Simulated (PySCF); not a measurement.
Gas-phase reaction: 3 IBr + BBr3 → BI3 + 3 Br2

Energies from PySCF, thermal terms from the rigid-rotor harmonic-oscillator model, ideal gas at 1 bar. † marks an energy on the PBE0/def2-TZVP geometry and frequencies; other levels use their own. MP2 freezes the core. All species are closed-shell singlets. I: scalar-relativistic def2 core potential, no spin-orbit coupling. Br: all electrons, no relativistic terms. MP2 isn't extrapolated to the basis-set limit.

PBE0/def2-QZVP† gives ΔH°(298 K) = 191 kJ.

Task: What do PBE0/def2-TZVP, HF/def2-TZVP†, MP2/def2-TZVPP† give?

Result: PBE0/def2-TZVP: 191 kJ; HF/def2-TZVP†: 218 kJ; MP2/def2-TZVPP†: 178 kJ. For scale, ΔH°(298 K) is 191 kJ at this level, 197 kJ at ωB97M-V/def2-TZVP†, and runs from 109 to 218 kJ over the 18 levels computed.
